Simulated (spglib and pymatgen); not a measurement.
Space group Pm-3m (No. 221); a = 3.7596 Å, b = 3.7596 Å, c = 3.7596 Å, α = 90.00°, β = 90.00°, γ = 90.00°

```tsv
atom	site	symmetry	x	y	z
Gd	1b	m-3m	0.5000	0.5000	0.5000
Cd	1a	m-3m	0.0000	0.0000	0.0000
```

In a 2×2×2 supercell of the conventional cell, repeated periodically, the Cd atom at (0.0000, 0.0000, 0.0000) of the first cell is removed; no atom relaxes.

**Question.** Which space group has the crystal after this change?

**Answer.** Cubic, point group m-3m (order 48, from 48), Pearson symbol cP15. Sites in one of the equivalent settings:

Space group Pm-3m (No. 221); a = b = c = 7.5192 Å, α = β = γ = 90.00°

```csv
atom,site,symmetry,x,y,z
Gd,8g,.3m,0.2500,0.2500,0.2500
Cd,3d,4/mm.m,0.0000,0.0000,0.5000
Cd,3c,4/mm.m,0.0000,0.5000,0.5000
Cd,1b,m-3m,0.5000,0.5000,0.5000
```

Coordinates from mp-1031 of the Materials Project (computed, not measured). Worked out with spglib and pymatgen to 0.01 Å.
